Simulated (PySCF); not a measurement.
System: C4H7O2, net charge 1, singlet state. It need not be the lowest isomer of its formula. 
Geometry from a B3LYP-D3(BJ)/def2-TZVP (unnamed code) optimisation:
SMILES: C(C(C)=[OH+])(=O)C
```xyz
13

C      1.9660    -0.0495     0.0235
C      0.5791    -0.3813    -0.2387
O      0.3208    -1.4100    -0.9351
C     -0.5724     0.5019     0.3197
O     -0.2220     1.4481     0.9634
C     -1.9796     0.0993     0.0095
H      2.1483     0.9765    -0.3228
H      2.6548    -0.7561    -0.4299
H      2.1070     0.0166     1.1104
H     -2.1617     0.0945    -1.0709
H     -2.2043    -0.8961     0.4082
H     -2.6582     0.8141     0.4687
H     -0.6346    -1.5766    -1.0742
```
Charge +1, spin multiplicity 1.

Dispersion corrections to the total energy (kcal/mol) from the dftd3 and dftd4 libraries through PySCF: D3(BJ) without and D4 with the three-body term, each with the damping fitted for the functional named.

| functional | D3(BJ) | D4 |
|---|---|---|
| TPSS | -7.45 | -6.76 |
| HF | -46.61 | ___ |
| LC-wPBE | -5.39 | -5.48 |
| revPBE | ___ | -17.21 |
| BLYP | -12.43 | -11.20 |
| r2SCAN | -1.69 | -1.28 |
| B3LYP | ___ | -7.94 |

**Question.** Complete the blanks.

**Answer.** 
- HF, D4: -18.83
- revPBE, D3(BJ): -15.61
- B3LYP, D3(BJ): -10.09
